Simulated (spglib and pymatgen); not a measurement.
Space group Pnma (No. 62); a = 8.1585 Å, b = 5.9577 Å, c = 11.0658 Å, α = β = γ = 90.00°

```
atom  site  symmetry       x       y       z
----  ----  --------  ------  ------  ------
Ba      4c       .m.  0.0225  0.2500  0.6921
Ba      4c       .m.  0.1759  0.2500  0.0747
In      4c       .m.  0.2297  0.2500  0.3949
```

The cell is strained by -2 % along [110]; perpendicular directions and fractional coordinates are kept.

Problem. Which space group has the crystal after this change?

Solution. Monoclinic, point group 2/m (order 4, from 8), Pearson symbol mP12. (No energy is implied.) Sites in one of the equivalent settings:

Space group P2₁/c (No. 14); a = 5.9165 Å, b = 11.0658 Å, c = 8.0524 Å, α = 90.00°, β = 91.10°, γ = 90.00°

| atom | site | symmetry | x | y | z |
|---|---|---|---|---|---|
| Ba | 4e | 1 | 0.2500 | 0.3079 | 0.0225 |
| Ba | 4e | 1 | 0.2500 | 0.9253 | 0.1759 |
| In | 4e | 1 | 0.2500 | 0.6051 | 0.2297 |

Structure: Materials Project mp-1102396, relaxed with DFT. By spglib and pymatgen, symprec 0.01 Å.
